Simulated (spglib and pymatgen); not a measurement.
```yaml
crystal:
  lattice:
    - [1.60697, 0.92778, 10.49270]
    - [-1.60697, 0.92778, 10.49270]
    - [0.00000, -1.85557, 10.49270]
  atoms:
    - { symbol: Hf, position: [0.12579, 0.12579, 0.12579] }
    - { symbol: Hf, position: [0.87421, 0.87421, 0.87421] }
    - { symbol: Hf, position: [0.62568, 0.62568, 0.62568] }
    - { symbol: Hf, position: [0.37432, 0.37432, 0.37432] }
    - { symbol: C, position: [0.00000, 0.00000, 0.00000] }
    - { symbol: N, position: [0.75156, 0.75156, 0.75156] }
    - { symbol: N, position: [0.24844, 0.24844, 0.24844] }
    - { symbol: N, position: [0.50000, 0.50000, 0.50000] }
```

Question: Compute the reciprocal basis b1, b2, b3 (a_i·b_j = 2π δ_ij).

Answer: rows in 1/Å:
```
 1.9550   1.1287   0.1996
-1.9550   1.1287   0.1996
 0.0000  -2.2574   0.1996
```

Zone volume 2.643 Å⁻³.

Question: How many irreducible k-points remain of a Γ-centred 16×16×16 mesh, with time reversal?

Answer: 417 of 4096.

Question: Give a standard band path and its points in this reciprocal basis.

Answer: This is not unique; one that fits is the path of Hinuma et al. (seekpath, lattice type hR1): Γ–T, T–H_2, H_0–L, L–Γ, Γ–S_0, S_2–F, F–Γ.

| point | k1 | k2 | k3 |
|---|---|---|---|
| Γ | 0.0000 | 0.0000 | 0.0000 |
| T | 0.5000 | 0.5000 | 0.5000 |
| H_2 | 0.8281 | 0.1719 | 0.5000 |
| H_0 | 0.5000 | -0.1719 | 0.1719 |
| L | 0.5000 | 0.0000 | 0.0000 |
| S_0 | 0.3359 | -0.3359 | 0.0000 |
| S_2 | 0.6641 | 0.0000 | 0.3359 |
| F | 0.5000 | 0.0000 | 0.5000 |

Structure: Materials Project mp-1224384, relaxed with DFT. Worked out with spglib and pymatgen to 0.01 Å.
